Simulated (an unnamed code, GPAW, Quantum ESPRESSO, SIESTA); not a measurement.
# Code comparison for Li2S (P1, 3 atoms in the cell)

Relaxation of cell and atoms.

```
CELL_PARAMETERS angstrom
      0.00000     2.86000     2.86000
      2.86000     0.00000     2.86000
      2.86000     2.86000     0.00000
ATOMIC_POSITIONS crystal
  Li 0.24969 0.21607 0.25865
  Li 0.73156 0.75944 0.72872
  S  0.01875 0.02449 0.01263
```

Shared settings, as the unnamed code writes them: kpoints.mp_grid.grid = 5 5 5; scf.occupations.method = fermi_dirac; scf.occupations.width = 0.0015 Ry. Potentials and cutoffs stand in the table.

```
code                                                                                                                                model  final volume (Å³/atom)  gap on the mesh (eV)       cutoff
----------------  -----------------------------------------------------------------------------------------------------------------------  ----------------------  --------------------  -----------
GPAW                                                                                         PBE, GPAW PAW datasets PBE (gpaw-data 1.0.1)                   15.69                 3.659       600 eV
unnamed                                                                                                            PBE, default PAW files                   15.48                 3.675      default
SIESTA            GGA PBE, numerical atomic orbitals TZP, PseudoDojo PBE standard norm-conserving potentials (rewritten from UPF to PSML)                   15.53                 3.756  grid 300 Ry
Quantum ESPRESSO                                                                        PBE, SSSP 1.1.2 efficiency (PBE) pseudopotentials                   15.49                 3.675        40 Ry
```

Gaps are read on the mesh.

The spread over the programs that give each value: final volume within 0.21 Å³/atom; gap on the mesh within 0.097 eV.

SIESTA uses small atom-centred bases, whose incompleteness enters pressures, forces and empty levels differently from a plane-wave cutoff. The programs treat the finite-basis stress differently while the cell relaxes: the unnamed code adds an estimate of it.

The starting cell has typed, rounded lattice constants, without a prior relaxation at this level. Its atoms were displaced at random from the sites of space group no. 225.

Keys are those of the unnamed code.
